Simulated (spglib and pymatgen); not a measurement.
Lu5(Ge5Ir2)2: one structure

Space group P4/mbm (No. 127); a = b = 12.978 Å, c = 4.295 Å, α = β = γ = 90.00°

```csv
atom,site,symmetry,x,y,z
Lu,2a,4/m..,0.0000,0.0000,0.0000
Lu,4h,m.2m,0.1739,0.3261,0.5000
Lu,4h,m.2m,0.3841,0.1159,0.5000
Ge,4g,m.2m,0.0662,0.4338,0.0000
Ge,8i,m..,0.2001,0.1634,0.0000
Ge,8j,m..,0.0091,0.1544,0.5000
Ir,8i,m..,0.0209,0.2470,0.0000
```

Primitive lattice vectors (Å):
```
12.9781   0.0000   0.0000
 0.0000  12.9781   0.0000
 0.0000   0.0000   4.2947
```

Problem. Compute the reciprocal basis b1, b2, b3 (a_i·b_j = 2π δ_ij).

Solution. rows in 1/Å:
```
0.4841  0.0000  0.0000
0.0000  0.4841  0.0000
0.0000  0.0000  1.4630
```

Zone volume 0.3429 Å⁻³.

Problem. How many irreducible k-points remain of a Γ-centred 4×4×10 mesh, with time reversal?

Solution. 36 of 160.

Coordinates from mp-1196530 of the Materials Project (computed, not measured). (spglib and pymatgen; tolerance 0.01 Å.)
